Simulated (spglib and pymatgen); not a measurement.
```yaml
crystal:
  lattice:
    - [0.00000, 4.37836, 4.37836]
    - [4.37836, 0.00000, 4.37836]
    - [4.37836, 4.37836, 0.00000]
  atoms:
    - { symbol: Rb, position: [0.75000, 0.75000, 0.75000] }
    - { symbol: Rb, position: [0.25000, 0.25000, 0.25000] }
    - { symbol: Li, position: [0.50000, 0.50000, 0.50000] }
    - { symbol: Sb, position: [0.00000, 0.00000, 0.00000] }
    - { symbol: F, position: [0.74687, 0.25313, 0.25313] }
    - { symbol: F, position: [0.25313, 0.74687, 0.74687] }
    - { symbol: F, position: [0.25313, 0.74687, 0.25313] }
    - { symbol: F, position: [0.74687, 0.25313, 0.74687] }
    - { symbol: F, position: [0.25313, 0.25313, 0.74687] }
    - { symbol: F, position: [0.74687, 0.74687, 0.25313] }
```

**Question.** Compute the reciprocal basis b1, b2, b3 (a_i·b_j = 2π δ_ij).

**Answer.** rows in 1/Å:
```
-0.7175   0.7175   0.7175
 0.7175  -0.7175   0.7175
 0.7175   0.7175  -0.7175
```

Zone volume 1.478 Å⁻³.

**Question.** How many irreducible k-points remain of a Γ-centred 7×7×7 mesh, with time reversal?

**Answer.** 20 of 343.

The structure is the DFT-relaxed one (GGA, GGA+U or r2SCAN) of Materials Project entry mp-1110651. By spglib and pymatgen, symprec 0.01 Å.
